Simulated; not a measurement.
Some atoms of an NVE trajectory of GaP (zinc blende), cell Ga32P32, with the crystal as the starting point, held near 10 GPa [in the run: it stayed crystalline; mean temperature 293 K (target 300 K); density 4.41 g/cm³, volume -6 % from the start crystal's]; time step 2.0 fs, velocity Verlet. Computed with PBE (plane waves, PAW). On the run's last frame a denser k-mesh moved the forces by 0.026 eV/Å rms, the static pressure by -0.68 GPa and the free energy by -82 meV/atom, which is about how far such values are converged.

| atom | mass (u) | x y z (Å) | v (Å/fs) | F (eV/Å) |
|---|---|---|---|---|
| Ga3 | 69.723 | 0.14813 2.60709 2.77825 | 0.001985 0.001309 -0.001402 | 0.4579 0.4802 -0.0262 |
| Ga31 | 69.723 | 2.91163 8.01072 5.63640 | 0.001008 -0.001403 -0.000644 | 1.3693 0.3824 0.3094 |
| P34 | 30.974 | 6.97857 1.25782 4.27608 | -0.002825 -0.001281 0.001061 | 0.3987 1.3999 -0.3047 |
| P48 | 30.974 | 9.63651 4.15098 9.46239 | 0.000842 -0.000947 0.001415 | -1.0715 -0.2355 0.4211 |

Task: Give their positions one step later.

Result: x' = x + vΔt + FΔt²/(2m), with 1 eV/(Å·u) = 0.0096485 Å/fs².
| atom | x' y' z' (Å) |
|---|---|
| Ga3 | 0.15223 2.60984 2.77544 |
| Ga31 | 2.91402 8.00802 5.63520 |
| P34 | 6.97316 1.25613 4.27801 |
| P48 | 9.63753 4.14894 9.46548 |
